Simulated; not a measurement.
Input (B3LYP-D3(BJ)/def2-TZVP):

Input for the program:
```yaml
crystal:
  periodic: [false, false, false]
  atoms:
    - {symbol: Au, position_ang: [0.13394833, 0.00472468, -1.68256168]}
    - {symbol: Au, position_ang: [1.24655215, 0.00104088, 0.71139564]}
    - {symbol: Au, position_ang: [-1.38050048, -0.00576556, 0.97116604]}
basis:
  gaussian:
    orbitals: def2-TZVP
hamiltonian:
  xc: b3lyp
  dispersion: d3bj
magnetization: {spin_polarized: true, initial_magnetization: 1}
phonons: {temperatures: {t_min: 298.15, t_max: 298.15, t_step: 100}}
```

Output:

```
Functional definition: B3LYP
integrals: 0.09 GiB planned
1221 factors; integrals over basis functions are off by at most 1.3e-4 eV
mean field: 0.97 GiB planned
mean field evaluation 1: about -11082.9927 eV, gradient 2.5e1 eV
mean field evaluation 2: about -11078.4389 eV, gradient 4.5e1 eV
mean field evaluation 4: about -11085.2944 eV, gradient 1.6e0 eV
mean field evaluation 8: about -11085.4048 eV, gradient 1.6e-1 eV
mean field evaluation 16: about -11085.4048 eV, gradient 4.0e-4 eV
mean field evaluation 32: about -11084.9155 eV, gradient 7.1e-6 eV
mean field -11085.40484740 eV, -407.3811141848 hartree, gradient 6.2e-6 eV, S^2 0.755944; 4 other end points of the search recorded, 0 dependent functions left out
the calculation of the forces begins
reference -11085.40506274 eV, -407.3811220985 hartree; 29, 28 occupied and 91, 92 virtual orbitals, 1221 factors
these checks for a lower state are left out or cut short: stability, starts, cluster_reference, orbital_swaps, neighbouring_geometries, increment
integrals: 0.09 GiB planned
1221 factors; integrals over basis functions are off by at most 1.3e-4 eV
mean field: 0.97 GiB planned
mean field -11085.40487508 eV, -407.3811152020 hartree, gradient 1.3e-6 eV, S^2 0.755961; 0 other end points of the search recorded, 0 dependent functions left out
the calculation of the forces begins
reference -11085.40509047 eV, -407.3811231172 hartree; 29, 28 occupied and 91, 92 virtual orbitals, 1221 factors
these checks for a lower state are left out or cut short: stability, starts, cluster_reference, orbital_swaps, neighbouring_geometries, increment
integrals: 0.09 GiB planned
1221 factors; integrals over basis functions are off by at most 1.3e-4 eV
mean field: 0.97 GiB planned
mean field evaluation 64: about -11085.4048 eV, gradient 1.3e-6 eV
mean field -11085.40478576 eV, -407.3811119194 hartree, gradient 1.3e-6 eV, S^2 0.755927; 0 other end points of the search recorded, 0 dependent functions left out
the calculation of the forces begins
reference -11085.40500106 eV, -407.3811198316 hartree; 29, 28 occupied and 91, 92 virtual orbitals, 1221 factors
these checks for a lower state are left out or cut short: stability, starts, cluster_reference, orbital_swaps, neighbouring_geometries, increment
integrals: 0.09 GiB planned
1221 factors; integrals over basis functions are off by at most 1.3e-4 eV
mean field: 0.97 GiB planned
mean field -11085.40485344 eV, -407.3811144066 hartree, gradient 1.2e-6 eV, S^2 0.755942; 0 other end points of the search recorded, 0 dependent functions left out
the calculation of the forces begins
reference -11085.40506878 eV, -407.3811223203 hartree; 29, 28 occupied and 91, 92 virtual orbitals, 1221 factors
these checks for a lower state are left out or cut short: stability, starts, cluster_reference, orbital_swaps, neighbouring_geometries, increment
integrals: 0.09 GiB planned
1221 factors; integrals over basis functions are off by at most 1.3e-4 eV
mean field: 0.97 GiB planned
mean field -11085.40483843 eV, -407.3811138552 hartree, gradient 1.2e-6 eV, S^2 0.755945; 0 other end points of the search recorded, 0 dependent functions left out
the calculation of the forces begins
reference -11085.40505378 eV, -407.3811217688 hartree; 29, 28 occupied and 91, 92 virtual orbitals, 1221 factors
these checks for a lower state are left out or cut short: stability, starts, cluster_reference, orbital_swaps, neighbouring_geometries, increment
integrals: 0.09 GiB planned
1221 factors; integrals over basis functions are off by at most 1.3e-4 eV
mean field: 0.97 GiB planned
mean field -11085.40484984 eV, -407.3811142744 hartree, gradient 1.3e-6 eV, S^2 0.755956; 0 other end points of the search recorded, 0 dependent functions left out
the calculation of the forces begins
reference -11085.40506521 eV, -407.3811221889 hartree; 29, 28 occupied and 91, 92 virtual orbitals, 1221 factors
these checks for a lower state are left out or cut short: stability, starts, cluster_reference, orbital_swaps, neighbouring_geometries, increment
integrals: 0.09 GiB planned
1221 factors; integrals over basis functions are off by at most 1.3e-4 eV
mean field: 0.97 GiB planned
mean field evaluation 96: about -11085.3050 eV, gradient 4.0e-1 eV
mean field -11085.40481999 eV, -407.3811131775 hartree, gradient 1.3e-6 eV, S^2 0.755932; 0 other end points of the search recorded, 0 dependent functions left out
the calculation of the forces begins
reference -11085.40503531 eV, -407.3811210904 hartree; 29, 28 occupied and 91, 92 virtual orbitals, 1221 factors
Total energy: -11085.68239565 eV, -407.3913138947 hartree
Atom 0 at     0.133948     0.004725    -1.682562 Å, force     0.000236     0.000004    -0.001450 eV/Å
Atom 1 at     1.246552     0.001041     0.711396 Å, force     0.000893     0.000001     0.000510 eV/Å
Atom 2 at    -1.380500    -0.005766     0.971166 Å, force    -0.001129    -0.000005     0.000941 eV/Å
Dipole moment:     0.155626     0.000130     0.088814 e Å
Vibrations: 29.29 100.87 152.64 cm⁻¹, zero-point energy 0.017531 eV
```

The spin state was set by rule; other spins were not relaxed.
